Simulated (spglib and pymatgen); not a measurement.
**NaGdF4: a form to analyse**

```
CELL_PARAMETERS angstrom
      5.99642     0.00000     0.00000
      2.99099     6.30094     0.00000
      2.99339     2.19811     5.91453
ATOMIC_POSITIONS crystal
  Na 0.66650 0.48620 0.16460
  Na 0.66500 0.00990 0.67400
  Na 0.33070 0.43070 0.90440
  Gd 0.00300 0.00260 0.99440
  Gd 0.99730 0.50220 0.50060
  Gd 0.33570 0.92460 0.40550
  F  0.36420 0.54580 0.49850
  F  0.36650 0.01100 0.02890
  F  0.59170 0.71150 0.65460
  F  0.59510 0.16860 0.19450
  F  0.04770 0.82320 0.76710
  F  0.03700 0.28180 0.31350
  F  0.25610 0.62850 0.12670
  F  0.27650 0.13380 0.62080
  F  0.98130 0.38450 0.87900
  F  0.97680 0.89010 0.38010
  F  0.75470 0.73850 0.22870
  F  0.75410 0.24750 0.74310
```

Compute the reciprocal basis b1, b2, b3 (a_i·b_j = 2π δ_ij).

rows in 1/Å:
```
 1.0478  -0.4974  -0.3455
 0.0000   0.9972  -0.3706
 0.0000   0.0000   1.0623
```

Zone volume 1.110 Å⁻³.

How many irreducible k-points remain of a Γ-centred 6×4×4 mesh, with time reversal?

52 of 96.

Structure: Materials Project mp-1221034, relaxed with DFT. Worked out with spglib and pymatgen to 0.01 Å.
